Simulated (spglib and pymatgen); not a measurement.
# Dy(GePd)$_{2}$ in I4/mmm

Space group I4/mmm (No. 139); a = 4.225 Å, b = 4.225 Å, c = 10.151 Å, α = 90.00°, β = 90.00°, γ = 90.00°

```csv
atom,site,symmetry,x,y,z
Dy,2a,4/mmm,0.0000,0.0000,0.0000
Ge,4e,4mm,0.0000,0.0000,0.3813
Pd,4d,-4m2,0.0000,0.5000,0.2500
```

Question: Expand the sites to the full conventional cell.

Answer: 10 atoms, in fractional coordinates:

```json
[
 {"atom": "Dy", "x": "0.0000", "y": "0.0000", "z": "0.0000"},
 {"atom": "Dy", "x": "0.5000", "y": "0.5000", "z": "0.5000"},
 {"atom": "Ge", "x": "0.0000", "y": "0.0000", "z": "0.3813"},
 {"atom": "Ge", "x": "0.0000", "y": "0.0000", "z": "0.6187"},
 {"atom": "Ge", "x": "0.5000", "y": "0.5000", "z": "0.1187"},
 {"atom": "Ge", "x": "0.5000", "y": "0.5000", "z": "0.8813"},
 {"atom": "Pd", "x": "0.0000", "y": "0.5000", "z": "0.2500"},
 {"atom": "Pd", "x": "0.0000", "y": "0.5000", "z": "0.7500"},
 {"atom": "Pd", "x": "0.5000", "y": "0.0000", "z": "0.2500"},
 {"atom": "Pd", "x": "0.5000", "y": "0.0000", "z": "0.7500"}
]
```

Coordinates from mp-22180 of the Materials Project (computed, not measured). Worked out with spglib and pymatgen to 0.01 Å.
